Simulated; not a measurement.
Job for the program: R-CCSD(T)/cc-pVTZ on C2H2 (SMILES [C]=C), a point of a bond scan (R = 1.087 Å).

Input for the program:
```yaml
crystal:
  periodic: [false, false, false]
  atoms:
    - {symbol: C, position_ang: [-0.43460283, 0.06538918, 0.17880893]}
    - {symbol: C, position_ang: [0.74775427, -0.11250512, -0.30764904]}
    - {symbol: H, position_ang: [-0.60153412, 0.79282347, 0.96960983]}
    - {symbol: H, position_ang: [-1.27737453, -0.51012788, -0.19656920]}
basis:
  gaussian:
    orbitals: cc-pVTZ
    pivot_positions_ang: [[-0.43460283, 0.06538918, 0.17880893], [0.74775427, -0.11250512, -0.30764904], [-0.60153412, 0.79282347, 0.96960983], [-1.27737453, -0.51012788, -0.19656920]]
magnetization: {spin_polarized: false}
correlation: {method: ccsd_t, electrons: outside_noble_gas}
scf: {lower_state_search: off}
output: {orbitals: {seedname: ./end}}
```

The head of its log:

```
WARN dft: RAYON_NUM_THREADS=1 ignored (pool sized by the plan → 1); use --threads N
Functional definition: HF
these checks for a lower state are left out or cut short: stability, starts, cluster_reference, orbital_swaps, neighbouring_geometries, increment
integrals: 0.07 GiB planned
582 factors; integrals over basis functions are off by at most 3.5e-4 eV
mean field: 0.11 GiB planned
mean field evaluation 1: about -2088.2285 eV, gradient 2.2e1 eV
mean field evaluation 2: about -2088.2289 eV, gradient 2.2e1 eV
mean field evaluation 4: about -2089.6255 eV, gradient 2.6e0 eV
mean field evaluation 8: about -2089.6693 eV, gradient 1.0e-4 eV
mean field -2089.66930728 eV, -76.7939306139 hartree, gradient 4.5e-6 eV, S^2 0.000000; 0 other end points of the search recorded, 0 dependent functions left out
2 core orbitals not correlated
reference -2089.66930728 eV, -76.7939306139 hartree; 5, 5 occupied and 81, 81 virtual orbitals, 582 factors
```

Task: Give the final energy of this run.

Result: -77.1167 hartree (reference determinant -76.7939, T1 diagnostic 0.017).
